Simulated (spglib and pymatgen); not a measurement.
```cif
data_Na6S40Ti20
_chemical_formula_sum 'Na6 Ti20 S40'
_space_group_name_H-M_alt 'Cm'
_space_group_IT_number 8
_space_group_name_Hall 'C -2y'
_cell_length_a 5.95100
_cell_length_b 17.15767
_cell_length_c 13.03790
_cell_angle_alpha 90.000
_cell_angle_beta 98.643
_cell_angle_gamma 90.000
loop_
_atom_site_label
_atom_site_type_symbol
_atom_site_symmetry_multiplicity
_atom_site_Wyckoff_symbol
_atom_site_fract_x
_atom_site_fract_y
_atom_site_fract_z
_atom_site_occupancy
Na1 Na 2 a 0.21940 0.50000 0.99900 1
Na2 Na 4 b 0.07900 0.19020 0.00170 1
Ti1 Ti 4 b 0.32500 0.09920 0.27290 1
Ti2 Ti 2 a 0.32120 0.50000 0.27510 1
Ti3 Ti 2 a 0.47680 0.50000 0.72750 1
Ti4 Ti 4 b 0.47380 0.09930 0.72760 1
Ti5 Ti 4 b 0.32590 0.29970 0.27320 1
Ti6 Ti 4 b 0.47500 0.29960 0.72620 1
S1 S 4 b 0.45270 0.40080 0.16080 1
S2 S 4 b 0.10650 0.10000 0.62030 1
S3 S 2 a 0.45230 0.00000 0.16100 1
S4 S 2 a 0.10700 0.50000 0.62050 1
S5 S 4 b 0.45620 0.20000 0.15930 1
S6 S 2 a 0.19350 0.00000 0.38060 1
S7 S 4 b 0.10610 0.30020 0.62020 1
S8 S 2 a 0.34270 0.00000 0.84010 1
S9 S 4 b 0.19280 0.39950 0.38060 1
S10 S 4 b 0.34500 0.40010 0.84000 1
S11 S 4 b 0.19300 0.19990 0.37970 1
S12 S 4 b 0.34740 0.20030 0.84060 1
```

How many optical modes are there at Γ, of which symmetry, and which show in IR and Raman spectra?

Point group m, 33 atoms in the primitive cell, 99 modes. Γ = 53A' + 46A''. Acoustic: 2A' + A''. IR active: 51A' + 45A''. Raman active: 51A' + 45A''. Silent: none. (Labels as in phonopy's character tables, standard setting.)

State what symmetry allows for the dielectric, piezoelectric and elastic tensors.


| Property | Result |
|---|---|
| Point group | m |
| Centre of inversion | no |
| Chiral (Sohncke) group | no |
| Spontaneous polarisation | allowed, components x, z |
| Dielectric tensor | 4 independent; non-zero ε11, ε22, ε33, ε13 |
| Piezoelectric tensor | 10 independent; non-zero d11, d12, d13, d15, d24, d26, d31, d32, d33, d35 |
| Elastic tensor | 13 independent; non-zero C11, C12, C13, C15, C22, C23, C25, C33, C35, C44, C46, C55, C66 |

(Cartesian frame: b along y, a along x; Voigt indices.)

The structure is the DFT-relaxed one (GGA, GGA+U or r2SCAN) of Materials Project entry mp-675056. Worked out with spglib and pymatgen to 0.01 Å.
